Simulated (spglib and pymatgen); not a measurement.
# Cd3Pt in P6₃/mmc

```cif
data_Cd6Pt2
_chemical_formula_sum 'Cd6 Pt2'
_space_group_name_H-M_alt 'P63/mmc'
_space_group_IT_number 194
_space_group_name_Hall '-P 6c 2c'
_cell_length_a 5.99632
_cell_length_b 5.99632
_cell_length_c 4.80710
_cell_angle_alpha 90.000
_cell_angle_beta 90.000
_cell_angle_gamma 120.000
loop_
_atom_site_label
_atom_site_type_symbol
_atom_site_symmetry_multiplicity
_atom_site_Wyckoff_symbol
_atom_site_fract_x
_atom_site_fract_y
_atom_site_fract_z
_atom_site_occupancy
Cd1 Cd 6 h 0.17097 0.34194 0.25000 1
Pt1 Pt 2 d 0.66667 0.33333 0.25000 1
```

Problem. Decompose the zone-centre vibrations into irreducible representations and say which are IR or Raman active.

Solution. Point group 6/mmm, 8 atoms in the primitive cell, 24 modes. Γ = A1g + A2g + 2B1g + E1g + 3E2g + 2A2u + B1u + B2u + 3E1u + E2u. Acoustic: A2u + E1u. IR active: A2u + 2E1u. Raman active: A1g + E1g + 3E2g. Silent: A2g + 2B1g + B1u + B2u + E2u. (Labels as in phonopy's character tables, standard setting.)

The structure is the DFT-relaxed one (GGA, GGA+U or r2SCAN) of Materials Project entry mp-1183654. Worked out with spglib and pymatgen to 0.01 Å.
